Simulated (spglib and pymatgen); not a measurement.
Film: CdI2, R-3m, hexagonal axes (No. 166), a = b = 4.3323 Å, c = 66.0862 Å, α = β = 90.00°, γ = 120.00°.

Substrate: TiO2, P4₂/mnm (No. 136), a = b = 4.5998 Å, c = 2.9592 Å, α = β = γ = 90.00°; face (100).

How well do low-index faces of CdI2 match TiO2 (100)? Give a small common cell within about 3 % in length and 1 % in angle.

Several could match; the one computed here: lattice matching after Zur and McGill, cells up to 250 Å², about 3 % in length and 1 % in angle, strain as put on the film; geometry alone, chemistry at the interface ignored.

```json
[
 {"film face": "(001)", "film meshes": "12", "substrate meshes": "15", "area (Å²)": "204.2", "side 1 (Å)": "8.88", "side 2 (Å)": "23.00", "angle (°)": "90.0", "strain 1 (%)": "+2.5", "strain 2 (%)": "+2.2"},
 {"film face": "(100)", "film meshes": "none", "substrate meshes": "–", "area (Å²)": "–", "side 1 (Å)": "–", "side 2 (Å)": "–", "angle (°)": "–", "strain 1 (%)": "–", "strain 2 (%)": "–"},
 {"film face": "(110)", "film meshes": "none", "substrate meshes": "–", "area (Å²)": "–", "side 1 (Å)": "–", "side 2 (Å)": "–", "angle (°)": "–", "strain 1 (%)": "–", "strain 2 (%)": "–"},
 {"film face": "(012)", "film meshes": "none", "substrate meshes": "–", "area (Å²)": "–", "side 1 (Å)": "–", "side 2 (Å)": "–", "angle (°)": "–", "strain 1 (%)": "–", "strain 2 (%)": "–"}
]
```

TiO2: The structure is the DFT-relaxed one (GGA, GGA+U or r2SCAN) of Materials Project entry mp-2657.

Structure: Materials Project mp-568289, relaxed with DFT. By spglib and pymatgen, symprec 0.01 Å.
